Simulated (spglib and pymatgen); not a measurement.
Space group R-3m, hexagonal axes (No. 166); a = 4.092 Å, b = 4.092 Å, c = 20.258 Å, α = 90.00°, β = 90.00°, γ = 120.00°

```csv
atom,site,symmetry,x,y,z
Yb,3a,-3m,0.0000,0.0000,0.0000
Tl,3b,-3m,0.0000,0.0000,0.5000
S,6c,3m,0.0000,0.0000,0.2577
```

Generate every atomic position in the conventional cell.

12 atoms, in fractional coordinates:

```csv
atom,x,y,z
Yb,0.0000,0.0000,0.0000
Yb,0.3333,0.6667,0.6667
Yb,0.6667,0.3333,0.3333
Tl,0.0000,0.0000,0.5000
Tl,0.3333,0.6667,0.1667
Tl,0.6667,0.3333,0.8333
S,0.0000,0.0000,0.2577
S,0.0000,0.0000,0.7423
S,0.3333,0.6667,0.4090
S,0.3333,0.6667,0.9244
S,0.6667,0.3333,0.0756
S,0.6667,0.3333,0.5910
```

Structure: Materials Project mp-16472, relaxed with DFT. Analysis: spglib and pymatgen, 0.01 Å.
